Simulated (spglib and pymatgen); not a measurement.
Rb₂NaTmCl₆ in Fm-3m

Space group Fm-3m (No. 225); a = b = c = 10.720 Å, α = β = γ = 90.00°

```csv
atom,site,symmetry,x,y,z
Rb,8c,-43m,0.2500,0.2500,0.2500
Na,4a,m-3m,0.0000,0.0000,0.0000
Tm,4b,m-3m,0.5000,0.5000,0.5000
Cl,24e,4m.m,0.0000,0.0000,0.2577
```

### Question
List all atoms of the conventional cell.

### Answer
40 atoms, in fractional coordinates:

| atom | x | y | z |
|---|---|---|---|
| Rb | 0.2500 | 0.2500 | 0.2500 |
| Rb | 0.2500 | 0.2500 | 0.7500 |
| Rb | 0.2500 | 0.7500 | 0.2500 |
| Rb | 0.2500 | 0.7500 | 0.7500 |
| Rb | 0.7500 | 0.2500 | 0.2500 |
| Rb | 0.7500 | 0.2500 | 0.7500 |
| Rb | 0.7500 | 0.7500 | 0.2500 |
| Rb | 0.7500 | 0.7500 | 0.7500 |
| Na | 0.0000 | 0.0000 | 0.0000 |
| Na | 0.0000 | 0.5000 | 0.5000 |
| Na | 0.5000 | 0.0000 | 0.5000 |
| Na | 0.5000 | 0.5000 | 0.0000 |
| Tm | 0.0000 | 0.0000 | 0.5000 |
| Tm | 0.0000 | 0.5000 | 0.0000 |
| Tm | 0.5000 | 0.0000 | 0.0000 |
| Tm | 0.5000 | 0.5000 | 0.5000 |
| Cl | 0.0000 | 0.0000 | 0.2577 |
| Cl | 0.0000 | 0.0000 | 0.7423 |
| Cl | 0.0000 | 0.2423 | 0.5000 |
| Cl | 0.0000 | 0.2577 | 0.0000 |
| Cl | 0.0000 | 0.5000 | 0.2423 |
| Cl | 0.0000 | 0.5000 | 0.7577 |
| Cl | 0.0000 | 0.7423 | 0.0000 |
| Cl | 0.0000 | 0.7577 | 0.5000 |
| Cl | 0.2423 | 0.0000 | 0.5000 |
| Cl | 0.2423 | 0.5000 | 0.0000 |
| Cl | 0.2577 | 0.0000 | 0.0000 |
| Cl | 0.2577 | 0.5000 | 0.5000 |
| Cl | 0.5000 | 0.0000 | 0.2423 |
| Cl | 0.5000 | 0.0000 | 0.7577 |
| Cl | 0.5000 | 0.2423 | 0.0000 |
| Cl | 0.5000 | 0.2577 | 0.5000 |
| Cl | 0.5000 | 0.5000 | 0.2577 |
| Cl | 0.5000 | 0.5000 | 0.7423 |
| Cl | 0.5000 | 0.7423 | 0.5000 |
| Cl | 0.5000 | 0.7577 | 0.0000 |
| Cl | 0.7423 | 0.0000 | 0.0000 |
| Cl | 0.7423 | 0.5000 | 0.5000 |
| Cl | 0.7577 | 0.0000 | 0.5000 |
| Cl | 0.7577 | 0.5000 | 0.0000 |

The structure is the DFT-relaxed one (GGA, GGA+U or r2SCAN) of Materials Project entry mp-567498. Worked out with spglib and pymatgen to 0.01 Å.
